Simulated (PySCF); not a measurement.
H6O3SiSn, SMILES [OH][Sn]([OH])([OH])[SiH3]. Geometry: PBE-D3(BJ)/def2-SVP. The structure was generated by enumeration; whether it is a known compound was not checked. The def2 effective core potentials stand for the cores of Sn; spin–orbit coupling is left out. One conformer was computed; it need not be the lowest.

Computed equilibrium geometry at PBE-D3(BJ)/def2-SVP (PySCF confirms it by a frequency run) as bond lengths and angles, and its point group (one conformer of several):
point group C3.
Atoms: O1 Sn2 O3 O4 Si5 H6 H7 H8 H9 H10 H11. Bond lengths (Å): O1–Sn2 2.015, O1–H6 0.979, Sn2–O3 2.015, Sn2–O4 2.015, Sn2–Si5 2.581, O3–H7 0.979, O4–H8 0.979, Si5–H9 1.501, Si5–H10 1.501, Si5–H11 1.501. Bond angles (°): Sn2–O1–H6 106.8, O1–Sn2–O3 105.1, O1–Sn2–O4 105.1, O1–Sn2–Si5 113.5, O3–Sn2–O4 105.1, O3–Sn2–Si5 113.5, O4–Sn2–Si5 113.5, Sn2–O3–H7 106.8, Sn2–O4–H8 106.8, Sn2–Si5–H9 108.4, Sn2–Si5–H10 108.4, Sn2–Si5–H11 108.4, H9–Si5–H10 110.5, H9–Si5–H11 110.5, H10–Si5–H11 110.5.
